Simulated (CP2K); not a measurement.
The N K edge of 2-trifluoromethylimidazole was computed by TDDFT (CP2K XAS_TDP, aug-cc-pVDZ, TDA) at these levels: PBE0, PBEh(45%) and PBEh(45%) + GW2X. The first three lines of N6 (bonded to 2 C) with a strength over 0.0015, energy in eV and strength:

```csv
run,first,second,third
1,388.88 (0.037),390.73 (0.007),393.35 (0.003)
2,400.43 (0.050),403.66 (0.003),404.84 (0.002)
3,395.49 (0.051),398.72 (0.003),399.90 (0.002)
```

**Question.** Which run is which?

Run 1: PBE0 (25 % exact exchange). Run 2: PBEh(45%) + GW2X (45 % exact exchange). Run 3: PBEh(45%) (45 % exact exchange). Self-interaction lifts the core level, so the uncorrected lines rise with the share of exact exchange. The GW2X run keeps the spacings of its parent: 3.23 eV between the first two lines in run 2, 3.23 eV in run 3. Its shift is +4.94 eV, since the Kohn–Sham level at this share of exchange lies that far above the quasiparticle level.

Wall times in the study that this comes from, which may hold more runs than are used here (CP2K, core-level spectrum, C4H3F3N2, 12 atoms, basis aug-cc-pVDZ), all on 2 threads of Arm Neoverse V2, shared host:

| level | runs | wall time |
| --- | --- | --- |
| PBEh(45%), all-electron | 2 | 37 to 93 s each |
| PBE0, all-electron | 1 | 89 s |

[Banner, clock and machine lines of the logs are left out without a mark of their own.]

[Logs are printed without paths, hosts, clocks, repeated set-up lines and the standing remarks that a program may print on its own settings, such as how far it seeks lower states.]

[Hosts, paths, dates, database ids (printed as entryN), source tags and the programs' standing remarks are cut or masked in the printed files.]
